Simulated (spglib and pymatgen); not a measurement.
# CaMgAsO4F structure problem

Given:

```
CELL_PARAMETERS angstrom
      3.40352    -4.52897     0.00000
      3.40352     4.52897     0.00000
     -2.88035     0.00000     6.60546
ATOMIC_POSITIONS crystal
  Ca 0.33174 0.66826 0.25000
  Ca 0.66826 0.33174 0.75000
  Mg 0.00000 0.00000 0.00000
  Mg 0.00000 0.00000 0.50000
  As 0.67820 0.32180 0.25000
  As 0.32180 0.67820 0.75000
  O  0.38055 0.26087 0.07828
  O  0.61945 0.73913 0.92172
  O  0.73913 0.61945 0.42172
  O  0.26087 0.38055 0.57828
  O  0.10204 0.67192 0.88035
  O  0.89796 0.32808 0.11965
  O  0.32808 0.89796 0.61965
  O  0.67192 0.10204 0.38035
  F  0.08171 0.91829 0.25000
  F  0.91829 0.08171 0.75000
```

Q: What is the symmetry of this crystal? Give space group, standard cell and sites.

A: Monoclinic, point group 2/m, Pearson symbol mS32; the primitive cell holds 16 atoms. Sites, in one of the equivalent choices of origin:

Space group C2/c (No. 15); a = 6.8070 Å, b = 9.0579 Å, c = 7.2061 Å, α = 90.00°, β = 113.56°, γ = 90.00°

```
atom  site  symmetry       x       y       z
----  ----  --------  ------  ------  ------
Ca      4e         2  0.0000  0.6683  0.2500
Mg      4a        -1  0.0000  0.0000  0.0000
As      4e         2  0.0000  0.3218  0.2500
O       8f         1  0.3207  0.0598  0.5783
O       8f         1  0.1130  0.2151  0.1197
F       4e         2  0.0000  0.0817  0.7500
```

Structure: Materials Project mp-7035, relaxed with DFT. Worked out with spglib and pymatgen to 0.01 Å.
